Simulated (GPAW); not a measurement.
# Polarising 2H-YI2 monolayer with a field along the normal

The dipole of the cell at several fields, atoms fixed. What does the strongest field give, and what length does the slope stand for?

Set-up. GPAW 26.7.0, plane waves (400 eV), PAW setups, PBE, 9×9 mesh, a dipole layer in the vacuum; geometry relaxed without an applied field with GPAW. The cell's area is 14.69 Å², and e/ε0 = 180.95 V Å.

The runs, one held back:

| field (V/Å) | dipole (e Å) |
| --- | --- |
| −0.2 | −0.0959 |
| −0.1 | −0.0480 |
| −0.05 | −0.0240 |
| 0.05 | 0.0240 |
| 0.1 | 0.0480 |
| 0.2 | 0.0959 |
| 0.3 | ? |

**Question.** What is the dipole at 0.3 V/Å?

A: A line through the 6 points has the slope α = 0.480 e Å per V/Å and the intercept p₀ = 0.0000 e Å (r.m.s. residual 2.8e−05). At 0.3 V/Å it gives p = 0.0000 + 0.480 × 0.3 = 0.1439 e Å; the run gives 0.1440 e Å, so the response stays linear to 0.0 % of the induced part. Dividing by ε0 and the area: α/(ε0 A) = 0.480 × 180.95 / 14.69 = 5.91 Å, against 3.97 Å between the outer nuclei.

Caveats: This is the electronic response alone; ions that move would add to it in polar layers. No run was spin-polarised, so magnetic states weren't tested. Spin-orbit coupling is left out, which matters for the heavier atoms here.

Measured cost of this study's runs, whether or not they are used above (GPAW, PBE, YI2, 3 atoms, k-mesh 9×9), all on 1 thread of AMD EPYC 9R14 (Zen 4), shared host:

| run | cutoff | runs | wall time |
| --- | --- | --- | --- |
| relaxation | 600 eV | 1 | 3.1 min |
| whole script | 400 eV | 8 | 11 to 31 s each |
